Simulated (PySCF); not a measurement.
Gas-phase reaction: SiH₂(NH₂)₂ → 2 N + H₂ + SiH₄

Energies from PySCF (xtb for GFN2), thermal terms from the rigid-rotor harmonic-oscillator model, ideal gas at 1 bar. † marks an energy on the PBE0/def2-TZVP geometry and frequencies; other levels use their own. CCSD(T) freezes the core. 6-31G* has spherical d functions here. Open shells (unrestricted): N (multiplicity 4); the rest are closed-shell singlets. GFN2 has no spin-polarisation term. B3LYP is the form with VWN-RPA correlation. No R ln 2 is added for the mirror-image form of SiH₂(NH₂)₂. SiH₂(NH₂)₂: computed as isolated molecules; such fragments, hydroxides, amides, oligomers or adducts are transient or little studied in the gas. CCSD(T) isn't extrapolated to the basis-set limit; its ΔH°(298 K) is 960.3 kJ in def2-SVP and 1057.1 kJ in def2-TZVPP. The harmonic model lacks anharmonicity and excited electronic states, which grow with temperature; levels with a mode under 35 cm⁻¹ are left out. Internal rotation in SiH₂(NH₂)₂ is treated as a harmonic vibration of one conformer, which makes the entropy rough.

```csv
level,"ΔE electronic, kJ","ΔH°(298 K), kJ","ΔS°(298 K), J/K","ΔG°(2000 K), kJ"
B3LYP/6-31G*,1107,1048,354,323
CCSD(T)/def2-TZVPP†,1116,1057,352,336
GFN2-xTB,1842,1782,354,1056
HF/def2-TZVP†,658,598,352,-122
PBE/def2-SVP,1230,1174,353,452
PBE/def2-TZVP†,1246,1186,352,466
PBE0/def2-QZVP†,1207,1148,352,427
ωB97M-V/def2-TZVP†,1195,1136,352,415
```
ΔH° is lowest at HF/def2-TZVP† and highest at GFN2-xTB. No reference value is set beside these.
